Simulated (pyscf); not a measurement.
A first-order saddle from PySCF, ωB97X-D3(BJ)/def2-SVP:

```xyz
16

Si     1.9368     0.3664     0.6829
Si    -0.2578     0.2078     1.4343
Si    -2.1586     0.8551     0.2679
Si    -1.5934     1.1571    -1.9754
H      2.5782    -0.9546     0.9184
H      2.6530     1.4005     1.4918
H      1.9505     0.7518    -0.7483
H     -0.4866    -1.4142     2.1140
H     -0.3443     0.5295     2.9030
H     -3.1479    -0.2397     0.4797
H     -2.7038     2.0941     0.9098
H     -0.1316     1.4145    -2.0912
H     -2.3128     2.3710    -2.4750
H     -2.0059    -0.0139    -2.7900
Cl    -0.2817    -1.5228    -0.6027
H     -0.4501    -1.6254     1.2933
```
Charge 0, spin multiplicity 1.

Surface: singlet, charge 0. Lowest wavenumbers (cm⁻¹): 578i, 69, 96, 114, 129.

Q: Name the species on either side of this saddle.

A: H₃Si–SiH₂–SiH₂–SiH₃ (SMILES [SiH3][SiH2][SiH2][SiH3]) + HCl (SMILES Cl) ⇌ H₃Si–SiH₂–SiH(SiH₃)–Cl (SMILES [SiH3][SiH2][SiH]([SiH3])Cl) + H₂ (SMILES [H][H]), a four-centre exchange read from left to right: H–Si, Cl–H broken and Cl–Si, H–H formed. At ωB97M-D3(BJ)/def2-TZVP it lies +1.30 eV from the left side and +2.00 eV from the right (each side as separated species at their lowest minima found). At the saddle there is also a short H–Si contact that neither side keeps. One saddle was located; it need not be the lowest between these sides.
